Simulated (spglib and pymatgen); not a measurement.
**Ni₆Ge₂B in P-62m**

Space group P-62m (No. 189); a = b = 6.1405 Å, c = 2.9295 Å, α = β = 90.00°, γ = 120.00°

```
atom  site  symmetry       x       y       z
----  ----  --------  ------  ------  ------
Ni      3f       m2m  0.0000  0.2372  0.0000
Ni      3g       m2m  0.3815  0.3815  0.5000
Ge      2c      -6..  0.3333  0.6667  0.0000
B       1b      -62m  0.0000  0.0000  0.5000
```

### Question
How many optical modes are there at Γ, of which symmetry, and which show in IR and Raman spectra?

### Answer
Point group -6m2, 9 atoms in the primitive cell, 27 modes. Γ = 2A1' + 2A2' + 7E' + A1'' + 4A2'' + 2E''. Acoustic: E' + A2''. IR active: 6E' + 3A2''. Raman active: 2A1' + 6E' + 2E''. Silent: 2A2' + A1''. (Labels as in phonopy's character tables, standard setting.)

### Question
Which tensor components does the point group allow?

### Answer
| Property | Value |
|---|---|
| Point group | -6m2 |
| Centre of inversion | no |
| Chiral (Sohncke) group | no |
| Spontaneous polarisation | forbidden |
| Dielectric tensor | 2 independent; non-zero ε11, ε22, ε33 |
| Piezoelectric tensor | 1 independent; non-zero d11, d12, d26 |
| Elastic tensor | 5 independent; non-zero C11, C12, C13, C22, C23, C33, C44, C55, C66 |

(Cartesian frame: a along x, b in the xy plane; Voigt indices.)

Structure: Materials Project mp-1078540, relaxed with DFT. (spglib and pymatgen; tolerance 0.01 Å.)
